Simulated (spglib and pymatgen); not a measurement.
## LiTb(CuP)2 in P-3m1

```cif
data_Cu2LiP2Tb
_chemical_formula_sum 'Li1 Tb1 Cu2 P2'
_space_group_name_H-M_alt 'P-3m1'
_space_group_IT_number 164
_space_group_name_Hall '-P 3 2"'
_cell_length_a 3.96413
_cell_length_b 3.96413
_cell_length_c 6.60099
_cell_angle_alpha 90.000
_cell_angle_beta 90.000
_cell_angle_gamma 120.000
loop_
_atom_site_label
_atom_site_type_symbol
_atom_site_symmetry_multiplicity
_atom_site_Wyckoff_symbol
_atom_site_fract_x
_atom_site_fract_y
_atom_site_fract_z
_atom_site_occupancy
Li1 Li 1 b 0.00000 0.00000 0.50000 1
Tb1 Tb 1 a 0.00000 0.00000 0.00000 1
Cu1 Cu 2 d 0.66667 0.33333 0.33186 1
P1 P 2 d 0.33333 0.66667 0.26408 1
```

Task: Decompose the zone-centre vibrations into irreducible representations and say which are IR or Raman active.

Result: Point group -3m, 6 atoms in the primitive cell, 18 modes. Γ = 2A1g + 2Eg + 4A2u + 4Eu. Acoustic: A2u + Eu. IR active: 3A2u + 3Eu. Raman active: 2A1g + 2Eg. Silent: none. (Labels as in phonopy's character tables, standard setting.)

The structure is the DFT-relaxed one (GGA, GGA+U or r2SCAN) of Materials Project entry mp-8220. Worked out with spglib and pymatgen to 0.01 Å.
